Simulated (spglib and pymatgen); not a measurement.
```cif
data_Ni8Sb4Tm20
_chemical_formula_sum 'Tm20 Ni8 Sb4'
_space_group_name_H-M_alt 'I4/mcm'
_space_group_IT_number 140
_space_group_name_Hall '-I 4 2c'
_cell_length_a 7.47553
_cell_length_b 7.47553
_cell_length_c 13.15772
_cell_angle_alpha 90.000
_cell_angle_beta 90.000
_cell_angle_gamma 90.000
loop_
_atom_site_label
_atom_site_type_symbol
_atom_site_symmetry_multiplicity
_atom_site_Wyckoff_symbol
_atom_site_fract_x
_atom_site_fract_y
_atom_site_fract_z
_atom_site_occupancy
Tm1 Tm 4 c 0.00000 0.00000 0.00000 1
Tm2 Tm 16 l 0.34362 0.15638 0.13600 1
Ni1 Ni 8 h 0.13200 0.36800 0.00000 1
Sb1 Sb 4 a 0.00000 0.00000 0.25000 1
```

Task: Do the factor-group analysis of the Γ-point phonons.

Result: Point group 4/mmm, 16 atoms in the primitive cell, 48 modes. Γ = 3A1g + 3A2g + 2B1g + 3B2g + 5Eg + 2A1u + 5A2u + 3B1u + B2u + 8Eu. Acoustic: A2u + Eu. IR active: 4A2u + 7Eu. Raman active: 3A1g + 2B1g + 3B2g + 5Eg. Silent: 3A2g + 2A1u + 3B1u + B2u. (Labels as in phonopy's character tables, standard setting.)

The structure is the DFT-relaxed one (GGA, GGA+U or r2SCAN) of Materials Project entry mp-1207984. Analysis: spglib and pymatgen, 0.01 Å.
